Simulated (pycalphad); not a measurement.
An equivalent pycalphad script:

```python
from pycalphad import Database, equilibrium, calculate, variables as v
import numpy as np
db = Database('COST507.tdb')
comps = ['CU', 'AL', 'VA']
phases = ['ALCU_DELTA', 'ALCU_EPSILON', 'ALCU_ETA', 'ALCU_PRIME', 'ALCU_THETA', 'ALCU_ZETA', 'BCC_A2', 'FCC_A1', 'GAMMA_D83', 'GAMMA_H', 'LIQUID']
eq = equilibrium(db, comps, phases, {v.X('AL'): 0.21, v.T: np.arange(2050, 499, -50), v.P: 101325, v.N: 1}, output=['HM', 'SM'])
```

All values are pycalphad results on the COST 507 light-alloy database (1999) (1 atm), not direct measurements. The database dates from 1999; later assessments differ in places, in temperatures and in the compounds included. Phase fractions are per mole of atoms. Kinetics are ignored, which matters at the lower temperatures.

Results at three of the temperatures:

```
T = 1900.00 K, P = 101325 Pa, N = 1 mol of atoms
G = -138126 J/mol, H = 45680 J/mol, S = 96.74 J/(mol K)  (SER reference)
chemical potentials (J/mol): Cu -127735, Al -177216
phase             fraction      x(Cu)      x(Al)
LIQUID              1.0000     0.7900     0.2100
```

```
T = 1350.00 K, P = 101325 Pa, N = 1 mol of atoms
G = -87792 J/mol, H = 27850 J/mol, S = 85.66 J/(mol K)  (SER reference)
chemical potentials (J/mol): Cu -78074, Al -124351
phase             fraction      x(Cu)      x(Al)
LIQUID              1.0000     0.7900     0.2100
```

```
T = 1000.00 K, P = 101325 Pa, N = 1 mol of atoms
G = -61741 J/mol, H = 7166 J/mol, S = 68.91 J/(mol K)  (SER reference)
chemical potentials (J/mol): Cu -52698, Al -95758
phase             fraction      x(Cu)      x(Al)
BCC_A2              0.8189     0.7852     0.2148
FCC_A1              0.1811     0.8117     0.1883
```

Changes of the phase set, refined by bisection:

```csv
T (°C),phases above,phases below
1043.5,liquid,bcc + liquid
1042.3,bcc + liquid,bcc
789.0,bcc,bcc + fcc
564.7,bcc + fcc,fcc + GAMMA_D83
```

Database names, with the compositions (at.%) that they take in these runs: GAMMA_D83: Cu 69 Al 31. FCC_A1 is fcc; BCC_A2 is bcc.
